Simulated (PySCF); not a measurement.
Gas-phase reaction: 2 AlCl3 + 6 H ⇌ 2 AlH3 + 3 Cl2

Energies from PySCF (xtb for GFN2), thermal terms from the rigid-rotor harmonic-oscillator model, ideal gas at 1 bar. † marks an energy on the PBE0/def2-TZVP geometry and frequencies; other levels use their own. MP2 freezes the core. 6-31G* has spherical d functions here. Open shells (unrestricted): H (multiplicity 2); the rest are closed-shell singlets. GFN2 has no spin-polarisation term. B3LYP is the form with VWN-RPA correlation. AlH3: computed as isolated molecules; such fragments, hydroxides, amides, oligomers or adducts are transient or little studied in the gas. MP2 isn't extrapolated to the basis-set limit; its ΔH°(298 K) is 371.5 kJ in def2-SVP and 274.6 kJ in def2-TZVPP. The harmonic model lacks anharmonicity and excited electronic states, which grow with temperature; levels with a mode under 35 cm⁻¹ are left out.

```
level              ΔE electronic, kJ  ΔH°(298 K), kJ  ΔS°(298 K), J/K  ΔG°(1200 K), kJ
-----------------  -----------------  --------------  ---------------  ---------------
B3LYP/6-31G*                      27              87             -230              413
BLYP/def2-TZVP†                  -34              26             -232              355
GFN2-xTB                        -527            -474             -236             -141
HF/def2-TZVP†                    404             464             -232              793
M06-2X/def2-TZVP†                114             175             -232              504
MP2/def2-SVP†                    311             372             -232              701
PBE/def2-SVP                     116             173             -229              496
PBE/def2-TZVP†                    46             107             -232              436
PBE0/def2-QZVP†                   88             148             -232              478
PBE0/def2-SVP†                   173             233             -232              563
r2SCAN/def2-TZVP†                120             180             -232              509
```
ΔH° is lowest at GFN2-xTB and highest at HF/def2-TZVP†. No reference value is set beside these.
